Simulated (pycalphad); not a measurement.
CALPHAD calculation (pycalphad, COST 507 light-alloy database (1999)), 1 atm. These are 1990s assessments: newer ones move some temperatures and phases. Kinetics are ignored, which matters at the lower temperatures.

**Question.** How does the equilibrium phase assembly of Al-0.34Li-3.43Mg (at.%) change on cooling from 827 °C to 107 °C?

**Answer.** 
| T (°C) | phases above | phases below |
|---|---|---|
| 644.8 | LIQUID | FCC_A1 + LIQUID |
| 610.0 | FCC_A1 + LIQUID | FCC_A1 |
| 188.7 | FCC_A1 | ALMG_BETA + FCC_A1 |
Changes were sought between steps of 40 K, so a narrower field can be missed.

Database names, with the compositions (at.%) that they take in these runs: ALMG_BETA: Al 61 Mg 39. FCC_A1 is fcc.
